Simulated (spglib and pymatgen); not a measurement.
Ce$_{3}$(CuGe)$_{4}$: a form to analyse

```cif
data_Ce6Cu8Ge8
_chemical_formula_sum 'Ce6 Cu8 Ge8'
_space_group_name_H-M_alt 'Immm'
_space_group_IT_number 71
_space_group_name_Hall '-I 2 2'
_cell_length_a 4.35770
_cell_length_b 6.66709
_cell_length_c 14.15634
_cell_angle_alpha 90.000
_cell_angle_beta 90.000
_cell_angle_gamma 90.000
loop_
_space_group_symop_operation_xyz
  'x, y, z'
  '-x, -y, -z'
  '-x, -y, z'
  'x, y, -z'
  'x, -y, -z'
  '-x, y, z'
  '-x, y, -z'
  'x, -y, z'
  'x+1/2, y+1/2, z+1/2'
  '-x+1/2, -y+1/2, -z+1/2'
  '-x+1/2, -y+1/2, z+1/2'
  'x+1/2, y+1/2, -z+1/2'
  'x+1/2, -y+1/2, -z+1/2'
  '-x+1/2, y+1/2, z+1/2'
  '-x+1/2, y+1/2, -z+1/2'
  'x+1/2, -y+1/2, z+1/2'
loop_
_atom_site_label
_atom_site_type_symbol
_atom_site_symmetry_multiplicity
_atom_site_Wyckoff_symbol
_atom_site_fract_x
_atom_site_fract_y
_atom_site_fract_z
_atom_site_occupancy
Ce1 Ce 2 d 0.00000 0.50000 0.00000 1
Ce2 Ce 4 i 0.00000 0.00000 0.13208 1
Cu1 Cu 8 l 0.00000 0.18742 0.33340 1
Ge1 Ge 4 j 0.00000 0.50000 0.21645 1
Ge2 Ge 4 h 0.50000 0.19059 0.00000 1
```

List the strongest reflections for Cu Kα radiation (λ = 1.54184 Å).

Simulated powder pattern, Cu Kα, λ = 1.54184 Å (kinematic, ideal powder, no thermal factors, no anomalous dispersion; the 30 strongest lines at most, above 1 %, up to 2θ = 90°):

```
2θ (°)  I/Imax (%)       hkl
------  ----------  --------
23.09          4.1     (013)
26.74          8.8     (020)
27.51          8.8     (112)
34.41           24     (015)
34.46           90     (121)
35.34          100     (114)
38.14           19     (006)
39.01           13     (123)
41.44           41     (200)
45.09           28     (033)
46.99           13     (125)
47.70          6.5     (132)
52.33          7.7     (035)
53.00          4.9     (134)
54.93           12     (215)
55.10          6.0     (040)
57.33           12     (127)
57.58           11     (206)
59.76          6.6     (141)
62.81          6.1     (109)
62.90           20     (233)
68.86          6.8     (235)
71.11           10     (321)
71.23          5.5     (240)
71.49          6.3  (1 1 10)
71.51          5.1     (138)
71.64           12     (314)
73.81          4.6     (039)
79.98           14     (154)
88.37          5.7     (239)
```

Coordinates from mp-22623 of the Materials Project (computed, not measured). By spglib and pymatgen, symprec 0.01 Å.
